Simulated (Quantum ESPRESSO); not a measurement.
# Moments of Li2PrAs2 from a parallel start

Wanted: the size of the moments of Li2PrAs2 in the parallel state.

Program: Quantum ESPRESSO 7.5. Level of theory: PBE; plane waves with SSSP 1.3 efficiency PBE potentials, no spin-orbit coupling. Results are calculated unless marked as measured.

Most raw output is cut from this account.

### Step 1. The structure

The structure is trigonal, space group P-3m1 (No. 164). Conventional cell: a = 4.309 Å, b = 4.309 Å, c = 7.059 Å, α = 90.00°, β = 90.00°, γ = 120.00°. Nearest to Li lie 4 As at 2.65 to 2.67 Å. Nearest to Pr lie 6 As at 3.03 Å. As has 4 Li at 2.65 to 2.67 Å and 3 Pr at 3.03 Å nearest. Farther neighbours are not listed.

The cell comes from Materials Project 2023-11-01, a database of computed structures, and need not be the stable phase.

### Step 2. Run 1 (ferro +)

The signs are those of the starting moments on the seeded atoms, the atoms that are given a moment.

The input, pw.in:

```
&CONTROL
  calculation = 'scf'
  prefix = 'pwscf'
  outdir = './tmp'
  pseudo_dir = './pseudo'
  disk_io = 'nowf'
/
&SYSTEM
  ibrav = 0
  celldm(1) = 8
  nat = 5
  ntyp = 3
  ecutwfc = 50
  ecutrho = 400
  nbnd = 24
  occupations = 'smearing'
  smearing = 'fd'
  degauss = 0.00999582
  nspin = 2
  starting_magnetization(1) = 0
  starting_magnetization(2) = 0.1538
  starting_magnetization(3) = 0
/
&ELECTRONS
  conv_thr = 1d-08
  electron_maxstep = 150
  mixing_beta = 0.3
/
ATOMIC_SPECIES
Li      6.9400 li_pbe_v1.4.uspp.F.UPF
Pr    140.9077 Pr.paw.z_13.atompaw.wentzcovitch.v1.2.upf
As     74.9216 As.pbe-n-rrkjus_psl.0.2.UPF
CELL_PARAMETERS alat
   1.0179217762766    0.0000000000000    0.0000000000000
  -0.5089608881265    0.8815461173044    0.0000000000000
   0.0000000000000    0.0000000000000    1.6674976393905
ATOMIC_POSITIONS crystal
Li      0.3333333300    0.6666666700    0.3764520000
Li      0.6666666700    0.3333333300    0.6235480000
Pr      0.0000000000    0.0000000000    0.0000000000
As      0.3333333300    0.6666666700    0.7544650000
As      0.6666666700    0.3333333300    0.2455350000
K_POINTS automatic
8 8 4 0 0 0
```

Started as:

```bash
$ OMP_NUM_THREADS=1 mpirun -n 2 pw.x -nk 2 -in pw.in > pw.out
```

Elapsed: 6.2 min, on 2 MPI ranks of Arm Neoverse V2, shared host; peak memory 1.3 GiB.

Spin moment in the atom's sphere by atom:

| atom | spin moment in the atom's sphere (μB) |
| --- | --- |
| Li1 | -0.02 |
| Li2 | -0.02 |
| Pr3 | 1.79 |
| As4 | -0.08 |
| As5 | -0.08 |

Read from the output:

```yaml
smearing_term_ts: 0.5027 eV
magnetization: 1.515 μB
absolute_magnetization: 2.154 μB
final_state: ferromagnetic
```

Spin density in the ac plane at fractional y = 0.333, with atoms of Li and As within 0.2 Å of it.

Values in units of 1e-2 e/Å³, 22 rows by 14 columns, each cell a mean:
```
 0.7  1.1  1.3  1.2  0.8  0.4  0.2  0.1  0.1  0.0  0.1  0.1  0.2  0.4
 0.5  0.9  1.0  0.9  0.6  0.3  0.1  0.1  0.1  0.1  0.1  0.1  0.1  0.2
 0.2  0.4  0.5  0.4  0.3  0.1  0.0  0.0  0.1  0.1  0.1  0.0  0.0  0.1
-0.1  0.0  0.0  0.0 -0.1 -0.1 -0.1  0.0  0.0  0.0  0.0  0.0 -0.1 -0.1
-0.3 -0.4 -0.4 -0.4 -0.3 -0.3 -0.2 -0.1 -0.1  0.0 -0.1 -0.1 -0.2 -0.3
-0.5 -0.5 -0.5 -0.5 -0.5 -0.4 -0.3 -0.2 -0.1 -0.1 -0.1 -0.2 -0.3 -0.4
-0.5 -0.5 -0.5 -0.5 -0.5 -0.4 -0.3 -0.2 -0.1 -0.1 -0.1 -0.2 -0.3 -0.4
-0.4 -0.4 -0.4 -0.4 -0.4 -0.3 -0.2 -0.2 -0.1 -0.3 -0.2 -0.1 -0.2 -0.3
-0.3 -0.3 -0.3 -0.3 -0.3 -0.2 -0.2 -0.1 -0.1 -0.3 -0.2 -0.1 -0.2 -0.2
-0.2 -0.2 -0.2 -0.2 -0.2 -0.2 -0.2 -0.2 -0.1 -0.1 -0.1 -0.2 -0.2 -0.2
-0.2 -0.1 -0.1 -0.1 -0.2 -0.2 -0.2 -0.3 -0.3 -0.3 -0.3 -0.3 -0.2 -0.2
-0.2 -0.1 -0.1 -0.1 -0.2 -0.2 -0.3 -0.4 -0.6 -0.6 -0.6 -0.5 -0.3 -0.2
-0.2 -0.1 -0.1 -0.1 -0.2 -0.3 -0.5 -0.7 -0.9 -1.0 -1.0 -0.8 -0.5 -0.3
-0.3 -0.2 -0.1 -0.1 -0.3 -0.5 -0.7 -1.1 -1.3 -1.4 -1.4 -1.1 -0.8 -0.5
-0.4 -0.2 -0.1 -0.2 -0.3 -0.6 -1.0 -1.3 -1.2 -1.0 -1.1 -1.3 -1.1 -0.7
-0.4 -0.2 -0.1 -0.2 -0.3 -0.7 -1.1 -1.2 -0.8 -1.1 -0.8 -1.1 -1.2 -0.8
-0.3 -0.1 -0.1 -0.1 -0.3 -0.6 -1.1 -1.1 -0.8 -1.7 -1.0 -0.9 -1.2 -0.7
-0.2  0.0  0.0  0.0 -0.1 -0.4 -1.0 -1.3 -0.9 -0.8 -0.8 -1.2 -1.1 -0.5
 0.1  0.2  0.2  0.2  0.1 -0.1 -0.6 -1.2 -1.5 -1.5 -1.5 -1.3 -0.7 -0.2
 0.3  0.4  0.4  0.4  0.4  0.2 -0.2 -0.6 -1.1 -1.3 -1.1 -0.7 -0.2  0.1
 0.6  0.6  0.6  0.6  0.6  0.4  0.1 -0.2 -0.4 -0.5 -0.5 -0.2  0.1  0.4
 0.7  1.0  1.0  1.0  0.8  0.5  0.2  0.0 -0.1 -0.1 -0.1  0.0  0.2  0.4
```
Columns run along a (4.3 Å), rows up along c (7.1 Å). Atoms in or near the plane, at fractional coordinates: Li at (0.67, 0.62), As at (0.67, 0.25).

Valence density in the ac plane at fractional y = 0.333, with atoms of Li and As within 0.2 Å of it. It is the smooth field of the valence electrons, not physical close to the nuclei.

Ten steps, logarithmic in the rise over the least value, from '0' (0 e/Å³) to '9' (11 e/Å³), each cell a mean:
```
12221100000000
12221100000000
12221100000001
12221100000001
12221110000001
12221110000001
11211101353101
11111002798200
00000002798200
00000000354100
00000000111000
00000001111100
00000011222210
00000122333321
10001123333332
10001233232332
10001233343332
10001233323332
11001223333332
11111122333221
11111111222111
12221101111101
```
Columns run along a (4.3 Å), rows up along c (7.1 Å). Atoms in or near the plane, at fractional coordinates: Li at (0.67, 0.62), As at (0.67, 0.25).

### Step 3. Start 2: no spin polarisation

Changes to pw.in since step 2:

```diff
@@ -14,3 +14,3 @@
   ecutrho = 400
-  nbnd = 24
+  nbnd = 23
   occupations = 'smearing'
@@ -18,6 +18,2 @@
   degauss = 0.00999582
-  nspin = 2
-  starting_magnetization(1) = 0
-  starting_magnetization(2) = 0.1538
-  starting_magnetization(3) = 0
 /
```

Run time: 1.8 min. Hardware: 2 MPI ranks; peak memory 1.2 GiB; 3.5 min of CPU time.

Read from the output:

```yaml
smearing_term_ts: 0.5358 eV
final_state: non-magnetic (no spin polarisation)
```

### Step 4. An input with a fault

One input was spoiled on purpose, to see how the program answers.

The input, pw.in:

```
&CONTROL
  calculation = 'scf'
  prefix = 'pwscf'
  outdir = './tmp'
  pseudo_dir = './pseudo'
  disk_io = 'nowf'
/
&SYSTEM
  ibrav = 0
  nat = 5
  ntyp = 3
  ecutwfc = 50
  ecutrho = 400
  nbnd = 24
  occupations = 'smearing'
  smearing = 'fd'
  degauss = 0.00999582
  nspin = 2
  starting_magnetization(1) = 0
  starting_magnetization(2) = 0.1538
  starting_magnetization(3) = 0
/
&ELECTRONS
  conv_thr = 1d-08
  electron_maxstep = 50
  mixing_beta = 0.3
/
ATOMIC_SPECIES
Li      6.9400 li_pbe_v1.4.uspp.F.UPF
Pr    140.9077 Pr.paw.z_13.atompaw.wentzcovitch.v1.2.upf
As     74.9216 As.pbe-n-rrkjus_psl.0.2.UPF
CELL_PARAMETERS angstrom
   4.3092880519    0.0000000000    0.0000000000
  -2.1546440259    3.7319529251    0.0000000000
   0.0000000000    0.0000000000    7.0592140000
ATOMIC_POSITIONS crystal
Li      0.3333333300    0.6666666700    0.3764520000
Li      0.6666666700    0.3333333300    0.6235480000
Pr      0.0000000000    0.0000000000    0.0000000000
As      0.3333333300    0.6666666700    0.7544650000
As      0.6666666700    0.3333333300    0.2455350000
K_POINTS automatic
0 8 4 0 0 0
```

Elapsed: 0.5 s, on 2 MPI ranks; peak memory 0.08 GiB.

The run ended with an error.

The program's message: “card_kpoints (1): invalid values for nk1, nk2, nk3”

The fault put into the input: a mesh with a zero.

### Step 5. The states side by side

An order is kept where moments of 0.15 μB or more survive with the typed signs; meshes match where a doubled cell samples the same k points as the first cell.

Orders:

| start | final state | typed order kept | energy over the lowest (meV a seeded atom) | largest site moment (μB) | net moment (μB a cell of the first run) | mesh matched | CPU time (s) |
| --- | --- | --- | --- | --- | --- | --- | --- |
| ferro + | ferromagnetic | yes | 0 | 1.786 | 1.515 | yes | 741.8 |
| no spin polarisation | non-magnetic | - | 238.8 | 0 | 0 | yes | 211.3 |

### Step 6. What came out

```
state found           : ferromagnetic (from ferro +)
largest site moment   : 1.79 μB
state without moments : 239 meV a seeded atom higher
```

**Reading.** No opposed start was run, so this says nothing of the order that the crystal takes. Open 4f shells have many stationary orbital fillings, so the state need not be the lowest, and spin-only moments miss the orbital part. Without a U the 4f states are treated as itinerant, which they seldom are. Energies are free energies at an electronic temperature of 1580 K, which lowers moments and differences where the moments are itinerant.

[Logs and program files are shortened in this print: banners, set-up blocks, solver, clock and traceback lines can be left out without a mark of their own.]

[Logs are printed without paths, hosts, clocks, repeated set-up lines and the standing remarks that a program may print on its own settings, such as how far it seeks lower states.]

[Hosts, paths, dates, database ids (printed as entryN), source tags and the programs' standing remarks are cut or masked in the printed files.]

[Where a cell is said to come from a database of computed structures, the database is the Materials Project.]
